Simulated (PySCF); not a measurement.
Gas-phase reaction: MgH₂ + 2 Cl₂ → MgCl₂ + 2 HCl

Energies from PySCF, thermal terms from the rigid-rotor harmonic-oscillator model, ideal gas at 1 bar. † marks an energy on the PBE0/def2-TZVP geometry and frequencies; other levels use their own. MP2 and CCSD(T) freeze the core. 6-31G* has spherical d functions here. All species are closed-shell singlets. B3LYP is the form with VWN-RPA correlation. For Mg the outer core is correlated in a valence basis, which is rough. MgH₂: computed as isolated molecules; such fragments, hydroxides, amides, oligomers or adducts are transient or little studied in the gas. MP2 isn't extrapolated to the basis-set limit; its ΔH°(298 K) is -814.9 kJ in def2-SVP and -769.1 kJ in def2-TZVPP. CCSD(T) isn't extrapolated to the basis-set limit; its ΔH°(298 K) is -780.1 kJ in def2-SVP and -738.5 kJ in def2-TZVPP. The harmonic model lacks anharmonicity and excited electronic states, which grow with temperature; levels with a mode under 35 cm⁻¹ are left out. Soft modes under 120 cm⁻¹ make the harmonic entropy rough for MgCl₂.

```json
[
 {"level": "B3LYP/6-31G*", "ΔE electronic, kJ": "-724", "ΔH°(298 K), kJ": "-711", "ΔS°(298 K), J/K": "4", "ΔG°(1800 K), kJ": "-715"},
 {"level": "BLYP/def2-TZVP†", "ΔE electronic, kJ": "-691", "ΔH°(298 K), kJ": "-677", "ΔS°(298 K), J/K": "6", "ΔG°(1800 K), kJ": "-685"},
 {"level": "CCSD(T)/def2-SVP†", "ΔE electronic, kJ": "-794", "ΔH°(298 K), kJ": "-780", "ΔS°(298 K), J/K": "6", "ΔG°(1800 K), kJ": "-789"},
 {"level": "MP2/def2-SVP†", "ΔE electronic, kJ": "-829", "ΔH°(298 K), kJ": "-815", "ΔS°(298 K), J/K": "6", "ΔG°(1800 K), kJ": "-823"},
 {"level": "PBE0/def2-QZVP†", "ΔE electronic, kJ": "-734", "ΔH°(298 K), kJ": "-720", "ΔS°(298 K), J/K": "6", "ΔG°(1800 K), kJ": "-729"},
 {"level": "ωB97X-V/def2-TZVP†", "ΔE electronic, kJ": "-734", "ΔH°(298 K), kJ": "-720", "ΔS°(298 K), J/K": "6", "ΔG°(1800 K), kJ": "-729"}
]
```
ΔH° is lowest at MP2/def2-SVP† and highest at BLYP/def2-TZVP†. No reference value is set beside these.
